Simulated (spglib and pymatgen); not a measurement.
Pr$_{2}$MgSi$_{2}$ structure problem

Space group P4/mbm (No. 127); a = 7.4384 Å, b = 7.4384 Å, c = 4.4153 Å, α = 90.00°, β = 90.00°, γ = 90.00°

```csv
atom,site,symmetry,x,y,z
Pr,4h,m.2m,0.1803,0.3197,0.5000
Mg,2a,4/m..,0.0000,0.0000,0.0000
Si,4g,m.2m,0.3862,0.1138,0.0000
```

**Question.** List the strongest reflections for Cu Kα radiation (λ = 1.54184 Å).

**Answer.** Simulated powder pattern, Cu Kα, λ = 1.54184 Å (kinematic, ideal powder, no thermal factors, no anomalous dispersion; the 30 strongest lines at most, above 1 %, up to 2θ = 90°):

| 2θ (°) | I/Imax (%) | hkl |
|---|---|---|
| 16.86 | 8.9 | (110) |
| 20.11 | 31 | (001) |
| 23.93 | 23 | (200) |
| 26.80 | 41 | (210) |
| 31.45 | 51 | (201) |
| 33.73 | 100 | (211) |
| 34.09 | 9.1 | (220) |
| 38.26 | 18 | (310) |
| 39.90 | 4.6 | (221) |
| 40.88 | 18 | (002) |
| 43.89 | 4.6 | (320) |
| 47.92 | 7.3 | (202) |
| 49.56 | 16 | (212) |
| 50.60 | 20 | (410) |
| 52.17 | 8.5 | (330) |
| 54.25 | 4.7 | (222) |
| 54.98 | 26 | (411) |
| 56.47 | 15 | (331) |
| 57.23 | 11 | (312) |
| 66.99 | 17 | (412) |
| 67.64 | 6.2 | (511) |
| 68.32 | 7.6 | (332) |
| 68.57 | 5.2 | (203) |
| 69.89 | 12 | (213) |
| 71.58 | 4.5 | (521) |
| 77.96 | 8.2 | (531) |
| 80.46 | 4.4 | (601) |
| 85.06 | 7.6 | (413) |
| 86.30 | 4.7 | (333) |
| 88.53 | 5.8 | (532) |

Structure: Materials Project mp-1205589, relaxed with DFT. Worked out with spglib and pymatgen to 0.01 Å.
